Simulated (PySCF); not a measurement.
Gas-phase reaction: 3 SnHCl3 ⇌ 2 SnCl4 + SnH3Cl

Method: PySCF energies plus ideal-gas RRHO corrections (1 bar). † marks an energy on the PBE0/def2-TZVP geometry and frequencies. MP2 and CCSD(T) freeze the core. All species are closed-shell singlets. Sn: scalar-relativistic def2 core potential, no spin-orbit coupling. SnHCl3, SnH3Cl: computed as isolated molecules; such fragments, hydroxides, amides, oligomers or adducts are transient or little studied in the gas. MP2 isn't extrapolated to the basis-set limit; its ΔH°(298 K) is 16.2 kJ in def2-SVP and 19.6 kJ in def2-TZVPP. CCSD(T) isn't extrapolated to the basis-set limit; its ΔH°(298 K) is 16.5 kJ in def2-SVP and 20.1 kJ in def2-TZVPP. The harmonic model lacks anharmonicity and excited electronic states, which grow with temperature; levels with a mode under 35 cm⁻¹ are left out. Soft modes under 120 cm⁻¹ make the harmonic entropy rough for SnHCl3, SnCl4.

ΔH° and ΔS° at 298 K: CCSD(T)/def2-SVP† 17 kJ, -25 J/K; HF/def2-TZVP† 29 kJ, -25 J/K; MP2/def2-SVP† 16 kJ, -25 J/K; r2SCAN/def2-TZVP† 25 kJ, -25 J/K; ωB97M-V/def2-TZVP† 23 kJ, -25 J/K.

With the heat capacities included, give log10 K (1 bar) at 500, 1200, 1400, 2000, 2500 K from CCSD(T)/def2-SVP†, HF/def2-TZVP†, MP2/def2-SVP†, r2SCAN/def2-TZVP†, ωB97M-V/def2-TZVP†.


```
T (K)  CCSD(T)/def2-SVP†  HF/def2-TZVP†  MP2/def2-SVP†  r2SCAN/def2-TZVP†  ωB97M-V/def2-TZVP†
-----  -----------------  -------------  -------------  -----------------  ------------------
500                 -3.0           -4.3           -3.0               -3.9                -3.7
1200                -2.0           -2.6           -2.0               -2.4                -2.3
1400                -1.9           -2.4           -1.9               -2.2                -2.2
2000                -1.7           -2.1           -1.7               -2.0                -1.9
2500                -1.7           -1.9           -1.6               -1.8                -1.8
```
